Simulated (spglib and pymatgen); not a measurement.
Here is the system:

```cif
data_F20K2Lu6
_chemical_formula_sum 'K2 Lu6 F20'
_space_group_name_H-M_alt 'P 1'
_space_group_IT_number 1
_cell_length_a 7.92656
_cell_length_b 7.92656
_cell_length_c 7.92656
_cell_angle_alpha 60.000
_cell_angle_beta 60.000
_cell_angle_gamma 60.000
loop_
_space_group_symop_operation_xyz
  'x, y, z'
loop_
_atom_site_label
_atom_site_type_symbol
_atom_site_fract_x
_atom_site_fract_y
_atom_site_fract_z
_atom_site_occupancy
K1 K 0.25000 0.25000 0.25000 1
K2 K 0.75000 0.75000 0.75000 1
Lu1 Lu 0.75959 0.24041 0.24041 1
Lu2 Lu 0.24041 0.75959 0.75959 1
Lu3 Lu 0.24041 0.75959 0.24041 1
Lu4 Lu 0.75959 0.24041 0.75959 1
Lu5 Lu 0.24041 0.24041 0.75959 1
Lu6 Lu 0.75959 0.75959 0.24041 1
F1 F 0.83090 0.50000 0.50000 1
F2 F 0.16910 0.50000 0.50000 1
F3 F 0.83090 0.50000 0.16910 1
F4 F 0.16910 0.50000 0.83090 1
F5 F 0.50000 0.83090 0.16910 1
F6 F 0.50000 0.16910 0.83090 1
F7 F 0.50000 0.83090 0.50000 1
F8 F 0.50000 0.16910 0.50000 1
F9 F 0.16910 0.83090 0.50000 1
F10 F 0.83090 0.16910 0.50000 1
F11 F 0.50000 0.50000 0.83090 1
F12 F 0.50000 0.50000 0.16910 1
F13 F 0.11194 0.11194 0.11194 1
F14 F 0.88806 0.88806 0.88806 1
F15 F 0.33582 0.88806 0.88806 1
F16 F 0.66418 0.11194 0.11194 1
F17 F 0.11194 0.11194 0.66418 1
F18 F 0.88806 0.88806 0.33582 1
F19 F 0.88806 0.33582 0.88806 1
F20 F 0.11194 0.66418 0.11194 1
```

Question: Find the space group, the conventional cell and the occupied Wyckoff positions.

Answer: Cubic, point group m-3m, Pearson symbol cF112; the primitive cell holds 28 atoms. Sites, in one of the equivalent choices of origin:

Space group Fm-3m (No. 225); a = b = c = 11.2098 Å, α = β = γ = 90.00°

```
atom  site  symmetry       x       y       z
----  ----  --------  ------  ------  ------
K       8c      -43m  0.2500  0.2500  0.2500
Lu     24e      4m.m  0.0000  0.0000  0.2404
F      48i      m.m2  0.1654  0.1654  0.5000
F      32f       .3m  0.1119  0.1119  0.1119
```

Structure: Materials Project mp-1211423, relaxed with DFT. By spglib and pymatgen, symprec 0.01 Å.
